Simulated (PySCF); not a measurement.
A structure optimised at B3LYP-D3(BJ)/def2-TZVPD, used in a PySCF frequency run:

```xyz
2

Na     0.0000     0.0000    -0.1561
H      0.0000     0.0000     1.7169
```
Charge 0, spin multiplicity 1.

Problem. Write its SMILES, formula and point group.

Solution. [NaH], HNa, C∞v

Problem. What are its rotational constants (standard atomic weights)?

Solution. 149.19 GHz (linear rotor, B only)
